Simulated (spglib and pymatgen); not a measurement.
Y$_{3}$AlC structure problem

This cell was written in a non-standard basis with a shifted origin.

```
CELL_PARAMETERS angstrom
      2.99075     2.46815    -5.71990
      2.89176    -6.16993    -1.15033
     -3.85222     2.97856    -4.90329
ATOMIC_POSITIONS crystal
  Al 0.44429 0.17604 0.01725
  Al 0.94429 0.67604 0.01725
  C  0.19429 0.92604 0.51725
  C  0.69429 0.42604 0.51725
  Y  0.94429 0.17604 0.01725
  Y  0.94429 0.67604 0.51725
  Y  0.94429 0.17604 0.51725
  Y  0.44429 0.67604 0.51725
  Y  0.44429 0.67604 0.01725
  Y  0.44429 0.17604 0.51725
```

### Question
Determine the space group and list the independent atoms.

### Answer
Cubic, point group m-3m, Pearson symbol cP5, anti-perovskite structure; the primitive cell holds 5 atoms. Sites, in one of the equivalent choices of origin:

Space group Pm-3m (No. 221); a = 4.886 Å, b = 4.886 Å, c = 4.886 Å, α = 90.00°, β = 90.00°, γ = 90.00°

```json
[
 {"atom": "Y", "site": "3c", "symmetry": "4/mm.m", "x": "0.0000", "y": "0.5000", "z": "0.5000"},
 {"atom": "Al", "site": "1a", "symmetry": "m-3m", "x": "0.0000", "y": "0.0000", "z": "0.0000"},
 {"atom": "C", "site": "1b", "symmetry": "m-3m", "x": "0.5000", "y": "0.5000", "z": "0.5000"}
]
```

Coordinates from mp-4448 of the Materials Project (computed, not measured). Analysis: spglib and pymatgen, 0.01 Å.
